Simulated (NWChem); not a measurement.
```csv
,SMILES,formula,geometry optimised at
A,CC(Cl)(Cl)Cl,C2H3Cl3,PBE0/def2-SVP
B,O(CC=O)[SiH3],C2H6O2Si,B3LYP/6-31G* (spherical d)
C,C[SiH2]C(=O)O,C2H6O2Si,B3LYP/6-31G* (spherical d)
D,O[C@H]1CO[SiH2]1,C2H6O2Si,B3LYP/6-31G* (spherical d)
```

Problem. Rank by dipole moment, lowest first, as NWChem gives it at B3LYP/def2-TZVP. Flexible species stand in one conformer each, which need not be the lowest.

Solution. C (1.06 D), A (1.78 D), D (2.41 D), B (3.39 D)
